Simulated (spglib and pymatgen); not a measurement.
## MnAs in Pnma

Space group Pnma (No. 62); a = 5.5572 Å, b = 3.4227 Å, c = 6.0351 Å, α = 90.00°, β = 90.00°, γ = 90.00°

```
atom  site  symmetry       x       y       z
----  ----  --------  ------  ------  ------
Mn      4c       .m.  0.0033  0.2500  0.1898
As      4c       .m.  0.1965  0.2500  0.5812
```

List all atoms of the conventional cell.

8 atoms, in fractional coordinates:

| atom | x | y | z |
|---|---|---|---|
| Mn | 0.0033 | 0.2500 | 0.1898 |
| Mn | 0.4967 | 0.7500 | 0.6898 |
| Mn | 0.5033 | 0.2500 | 0.3102 |
| Mn | 0.9967 | 0.7500 | 0.8102 |
| As | 0.1965 | 0.2500 | 0.5812 |
| As | 0.3035 | 0.7500 | 0.0812 |
| As | 0.6965 | 0.2500 | 0.9188 |
| As | 0.8035 | 0.7500 | 0.4188 |

Coordinates from mp-22240 of the Materials Project (computed, not measured). By spglib and pymatgen, symprec 0.01 Å.
